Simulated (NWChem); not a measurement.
System: C2H5FTe; SMILES CC[Te]F

```xyz
9

Te     0.2297    -0.5989     0.0463
F     -1.7005    -0.3644    -0.1390
C      0.6044     1.4510    -0.4966
C     -0.1895     2.4266     0.3483
H      0.3683     1.5391    -1.5667
H      1.6947     1.5745    -0.3834
H      0.1158     2.3907     1.4045
H     -1.2632     2.1934     0.2983
H     -0.0468     3.4566    -0.0181
```
Atoms are numbered in this order, from 1.

Results from NWChem. Medium grid unless said otherwise, to which SCAN and Minnesota functionals are sensitive. Geometry: optimised at PBE0/def2-SVP. def2 effective core potentials on Te; no spin-orbit coupling. Hybrids' shares of exact exchange are those that their runs print; pure functionals count as 0. The functionals differ in more than this share.

```csv
row,share of exact exchange,highest occupied level (eV)
PBE/def2-SVP,0.00,-4.82
OLYP/def2-SVP,0.00,-4.66
B3LYP/def2-SVP,0.20,-5.77
B97-2/def2-SVP,0.21,-5.78
MN15/def2-SVP,0.44,-6.56
Hartree-Fock/def2-SVP,1.00,withheld
```

Fit a straight line of the last column on the one before it, predict the withheld value, and compare with the run.


1. Means of the 5 shown rows: x = 0.170, y = -5.518. Slope Σ(x − x̄)(y − ȳ)/Σ(x − x̄)² = -0.5639/0.1332 = -4.233; intercept -4.798.
2. The shown rows scatter about the line by 0.104 (root mean square); the largest residual is +0.14, at OLYP/def2-SVP.
3. At x = 1.00 (Hartree-Fock/def2-SVP; beyond the shown range) the line gives -9.03.
4. The run gives -8.61, +0.42 from the line, 4.0 times the scatter.
